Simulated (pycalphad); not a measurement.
CALPHAD calculation (pycalphad, COST 507 light-alloy database (1999)), 1 atm. The data set is of 1999 and partly superseded. Not assessed as a whole: an extrapolation from subsystems, which can miss ternary compounds. Kinetics are ignored, which matters at the lower temperatures.

**Al-4.336Cu-5.262Zn (wt.%): equilibrium cooling sequence**

| T (°C) | phases above | phases below |
|---|---|---|
| 639.5 | liquid | fcc + liquid |
| 537.0 | fcc + liquid | fcc |
| 510.7 | fcc | ALCU_THETA + fcc |
| 122.7 | ALCU_THETA + fcc | ALCU_THETA + fcc + hcp (Zn) |

Changes were sought between steps of 40 K, so a narrower field can be missed.

Database names, with the compositions (at.%) that they take in these runs: ALCU_THETA: Al 67 Cu 32.
